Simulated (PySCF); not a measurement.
SMILES FC(F)(F)c1ccccc1C(F)(F)F (C8H4F6) (GFN2-xTB optimised geometry):

```
18

F     -2.782    -1.604    -0.368
C     -1.513    -1.829     0.009
F     -1.046    -2.770    -0.816
F     -1.583    -2.370     1.236
C     -0.699    -0.555     0.000
C     -1.384     0.654     0.025
C     -0.692     1.853     0.033
C      0.691     1.853     0.017
C      1.382     0.654     0.000
C      0.698    -0.555     0.000
C      1.511    -1.829    -0.034
F      2.782    -1.612     0.340
F      1.047    -2.783     0.777
F      1.576    -2.349    -1.271
H     -2.462     0.651     0.033
H     -1.238     2.783     0.051
H      1.237     2.783     0.018
H      2.461     0.652    -0.007
```

Method: PBE0/def2-SVP in PySCF.

Q: What are the frontier orbital energies and the dipole moment?

A: HOMO-2 -10.52 eV, HOMO-1 -8.42 eV, HOMO -8.37 eV, LUMO -1.54 eV, LUMO+1 -1.13 eV; dipole moment 4.31 D.

Meta-Löwdin charges at PBE0/def2-SVP: F1 -0.27, C2 0.74, F3 -0.25, F4 -0.26, C5 -0.03, C6 -0.09, C7 -0.09, C8 -0.09, C9 -0.09, C10 -0.03, C11 0.74, F12 -0.27, F13 -0.25, F14 -0.26, H15 0.13, H16 0.12, H17 0.12, H18 0.13.
